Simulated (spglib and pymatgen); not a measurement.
Space group P-62m (No. 189); a = 8.232 Å, b = 8.232 Å, c = 4.165 Å, α = 90.00°, β = 90.00°, γ = 120.00°

```
atom  site  symmetry       x       y       z
----  ----  --------  ------  ------  ------
Er      3g       m2m  0.7669  0.7669  0.5000
Er      3f       m2m  0.0000  0.6081  0.0000
Fe      1a      -62m  0.0000  0.0000  0.0000
Bi      2d      -6..  0.3333  0.6667  0.5000
```

Task: Describe the stacking of atomic layers parallel to (101) and the surface mesh of an ideal cut.

Result: Surface mesh 8.232 Å × 9.226 Å, angle 116.5°, area 67.97 Å². The stacking repeats (up to a lateral shift) every 3.596 Å. Layers (atoms within 0.1 Å grouped), per mesh:

| layer | height (Å) | atoms | gap to next (Å) |
|---|---|---|---|
| 1 | 0.00 | Er Fe | 0.60 |
| 2 | 0.60 | Bi | 0.36 |
| 3 | 0.96 | Er | 0.45 |
| 4 | 1.41 | Er | 0.39 |
| 5 | 1.80 | Er | 0.39 |
| 6 | 2.19 | Er | 0.45 |
| 7 | 2.64 | Er | 0.36 |
| 8 | 3.00 | Bi | 0.60 |

The structure is the DFT-relaxed one (GGA, GGA+U or r2SCAN) of Materials Project entry mp-1206002. By spglib and pymatgen, symprec 0.01 Å.
